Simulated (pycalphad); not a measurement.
Computed with pycalphad from the COST 507 light-alloy database (1999), at 1 atm. The data set is of 1999 and partly superseded. Amounts are mole fractions of atoms.

Q: Compare equilibrium and Scheil-Gulliver solidification of Zn-86.4Al (at.%).

A: Both start at the liquidus, 885 K. In full equilibrium the last liquid goes at 824 K (range 61 K), and at 800 K the alloy holds fcc. With no diffusion in the solid (Scheil-Gulliver, steps of 2 K) the liquid lasts to an invariant point at 654 K (range 231 K), where the last 0.03 of it freezes; the solid then holds fcc 0.98, hcp (Zn) 0.02.

```json
[
 {"last step ahead of the change, T (K)": "885", "liquid left there": "1.00", "liquid composition there (at.%)": "86.4 Al", "solids forming below it": "fcc"},
 {"last step ahead of the change, T (K)": "654", "liquid left there": "0.03", "liquid composition there (at.%)": "11.6 Al", "solids forming below it": "fcc + hcp (Zn)"}
]
```
Solids once formed stay as they are in this model, so peritectic reactions do not proceed; the changes are located to one step.
